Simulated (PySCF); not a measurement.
Gas-phase reaction: Si(OH)4 + C3H6 (propylene) = (CH3)3SiOH + 3 O

Method: PySCF energies (xtb for GFN2) plus ideal-gas RRHO corrections (1 bar). † marks an energy on the PBE0/def2-TZVP geometry and frequencies; other levels use their own. MP2 and CCSD(T) freeze the core. 6-31G* has spherical d functions here. Open shells (unrestricted): O (multiplicity 3, electronic degeneracy 9); the rest are closed-shell singlets. GFN2 has no spin-polarisation term. Spin-orbit splitting is ignored; it lowers the true energy and changes the entropy of O. MP2 isn't extrapolated to the basis-set limit; its ΔH°(298 K) is 1486.3 kJ in def2-SVP and 1620.3 kJ in def2-TZVPP. CCSD(T) isn't extrapolated to the basis-set limit. The harmonic model lacks anharmonicity and excited electronic states, which grow with temperature; levels with a mode under 35 cm⁻¹ are left out. Internal rotation in Si(OH)4, C3H6 (propylene), (CH3)3SiOH is treated as a harmonic vibration of one conformer, which makes the entropy rough.

```
level               ΔE electronic, kJ  ΔH°(298 K), kJ  ΔS°(298 K), J/K  ΔG°(2500 K), kJ
------------------  -----------------  --------------  ---------------  ---------------
CCSD(T)/def2-SVP†                1417            1392              263              688
GFN2-xTB                         2673            2657              269             1950
HF/6-31G*                         867             840              264              132
M06-2X/def2-TZVP†                1609            1584              263              881
MP2/def2-SVP†                    1511            1486              263              783
PBE/def2-TZVP†                   1633            1608              263              904
LDA/def2-TZVP†                   1919            1894              263             1190
ωB97M-V/def2-TZVP†               1578            1552              263              849
ωB97X-V/def2-TZVP†               1559            1534              263              830
```
ΔH° is lowest at HF/6-31G* and highest at GFN2-xTB. No reference value is set beside these.
